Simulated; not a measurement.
PbBr2, SMILES [Br][Pb][Br] (connectivity only; charge and spin as stated), neutral, multiplicity 1.

Coordinates come from a r2SCAN-D4/def2-SVP optimisation. The isomer is the one that the SMILES or the coordinates give; other isomers of the formula were not compared. The def2 effective core potentials stand for the cores of Pb; spin–orbit coupling is left out.

Two levels are set side by side: PBE/def2-SVPD and PBE0/def2-SVPD. Energy differences of separate SCF runs at the same geometry; the states with an electron removed or added have multiplicity 2 and 2. Differences are taken from unrounded values.

| quantity | PBE |
|---|---|
| vertical ionisation energy (eV) | 9.54 |
| vertical electron affinity (eV) | 1.50 |
| vertical singlet–triplet gap (eV) | 2.99 |

Task: These are the PBE values. What does PBE0 give? (An estimate is asked for; the answer gives what the named calculation found.)

Result: 
```tsv
quantity	PBE0	PBE minus PBE0
vertical ionisation energy (eV)	9.81	-0.27
vertical electron affinity (eV)	1.66	-0.16
vertical singlet–triplet gap (eV)	3.04	-0.04
```
